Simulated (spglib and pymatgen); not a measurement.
```cif
data_Al6Pm2
_chemical_formula_sum 'Pm2 Al6'
_space_group_name_H-M_alt 'P63/mmc'
_space_group_IT_number 194
_space_group_name_Hall '-P 6c 2c'
_cell_length_a 6.45085
_cell_length_b 6.45085
_cell_length_c 4.59139
_cell_angle_alpha 90.000
_cell_angle_beta 90.000
_cell_angle_gamma 120.000
loop_
_atom_site_label
_atom_site_type_symbol
_atom_site_symmetry_multiplicity
_atom_site_Wyckoff_symbol
_atom_site_fract_x
_atom_site_fract_y
_atom_site_fract_z
_atom_site_occupancy
Pm1 Pm 2 d 0.66667 0.33333 0.25000 1
Al1 Al 6 h 0.14066 0.28132 0.25000 1
```

**Question.** Which lines does a powder of this crystal give with Cu Kα radiation (λ = 1.54184 Å)?

**Answer.** Simulated powder pattern, Cu Kα, λ = 1.54184 Å (kinematic, ideal powder, no thermal factors, no anomalous dispersion; the 30 strongest lines at most, above 1 %, up to 2θ = 90°):

```
2θ (°)  I/Imax (%)         hkl
------  ----------  ----------
15.86           20  (1 0 -1 0)
25.11           98  (1 0 -1 1)
27.66           49  (1 1 -2 0)
32.04           25  (2 0 -2 0)
37.70          100  (2 0 -2 1)
39.24           21      (0002)
42.58          3.9  (1 0 -1 2)
42.83           15  (2 1 -3 0)
47.39           24  (2 1 -3 1)
48.68           21  (1 1 -2 2)
48.91          8.5  (3 0 -3 0)
51.53           13  (2 0 -2 2)
53.07          2.3  (3 0 -3 1)
57.11           17  (2 2 -4 0)
59.48           11  (2 1 -3 2)
59.68          2.5  (3 1 -4 0)
62.97          7.6  (1 0 -1 3)
63.35           20  (3 1 -4 1)
64.42          7.4  (3 0 -3 2)
67.01          2.7  (4 0 -4 0)
70.11           16  (2 0 -2 3)
70.47           12  (4 0 -4 1)
71.49           17  (2 2 -4 2)
73.78          2.7  (3 1 -4 2)
76.94          5.7  (2 1 -3 3)
77.29           11  (3 2 -5 1)
78.45          5.9  (4 1 -5 0)
80.50          3.2  (4 0 -4 2)
84.38          2.3      (0004)
87.26          1.5  (5 0 -5 0)
```

The structure is the DFT-relaxed one (GGA, GGA+U or r2SCAN) of Materials Project entry mp-862980. By spglib and pymatgen, symprec 0.01 Å.
